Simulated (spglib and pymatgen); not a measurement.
## Nd2Fe12P7 structure problem

A powder of Nd2Fe12P7 is hexagonal.

Simulated powder pattern, Co Kα, λ = 1.79026 Å (kinematic, ideal powder, no thermal factors, no anomalous dispersion; the 18 strongest lines at most, above 1 %, up to 2θ = 90°):

```
2θ (°)  I/Imax (%)
------  ----------
31.04           11
34.67          9.0
38.68          5.9
39.49           12
45.20          100
45.92          8.3
47.91           10
49.17          6.4
53.55          8.8
54.71          4.7
56.47          9.3
58.09           18
62.14           16
66.41           11
78.53          4.6
80.10          9.1
82.95          4.9
84.50          5.9
```

Task: Index the lines and give the lattice centring and cell parameters.

Result: Centring P, a = 9.1783 Å, b = 9.1783 Å, c = 3.6875 Å, α = 90.00°, β = 90.00°, γ = 120.00°. Lines: 31.04° (1 0 -1 1), 34.67° (1 2 -3 0)+(2 1 -3 0), 38.68° (2 0 -2 1), 39.49° (3 0 -3 0), 45.20° (1 2 -3 1)+(2 1 -3 1), 45.92° (2 2 -4 0), 47.91° (1 3 -4 0)+(3 1 -4 0), 49.17° (3 0 -3 1), 53.55° (4 0 -4 0), 54.71° (2 2 -4 1), 56.47° (1 3 -4 1)+(3 1 -4 1), 58.09° (0002), 62.14° (4 1 -5 0)+(1 4 -5 0), 66.41° (2 3 -5 1)+(3 2 -5 1), 78.53° (1 3 -4 2)+(3 1 -4 2), 80.10° (4 2 -6 1)+(2 4 -6 1), 82.95° (4 0 -4 2), 84.50° (5 1 -6 1)+(1 5 -6 1). The structure behind the pattern has space group P-6 (No. 174); the lines alone need not fix it.

Coordinates from mp-510028 of the Materials Project (computed, not measured). Worked out with spglib and pymatgen to 0.01 Å.
